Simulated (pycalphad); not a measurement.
All values are pycalphad results on the COST 507 light-alloy database (1999) (1 atm), not direct measurements. No gas phase is included, though pure Zn would boil below 1450 K. The database dates from 1999; later assessments differ in places, in temperatures and in the compounds included. Kinetics are ignored, which matters at the lower temperatures.

## Al-7.9Zn (at.%): equilibrium cooling sequence

| T (K) | phases above | phases below |
|---|---|---|
| 904.0 | liquid | fcc + liquid |
| 865.7 | fcc + liquid | fcc |
| 501.0 | fcc | fcc + hcp (Zn) |

Changes were sought between steps of 50 K, so a narrower field can be missed.
